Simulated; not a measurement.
Pb(Br)2 anion (Br2Pb), SMILES [Br][Pb][Br] (connectivity only; charge and spin as stated), charge -1, multiplicity 2.

Coordinates come from a PBE0-D3(BJ)/def2-SVPD optimisation. The multiplicity is an assumed one; other spin states were not compared. The isomer is the one that the SMILES or the coordinates give; other isomers of the formula were not compared. The def2 effective core potentials stand for the cores of Pb; spin–orbit coupling is left out.

Two levels are set side by side: PBE/def2-SVPD and CAM-B3LYP/def2-SVPD. Energy differences of separate SCF runs at the same geometry; the states with an electron removed or added have multiplicity 1. Differences are taken from unrounded values.

| quantity | CAM-B3LYP |
|---|---|
| vertical ionisation energy (eV) | 2.17 |

**Question.** What does PBE give, and how far is it from CAM-B3LYP? (The exact figures need the calculation; the answer reports its results.)

**Answer.** 
```
quantity                          PBE  PBE minus CAM-B3LYP
-------------------------------  ----  -------------------
vertical ionisation energy (eV)  1.86                -0.31
```
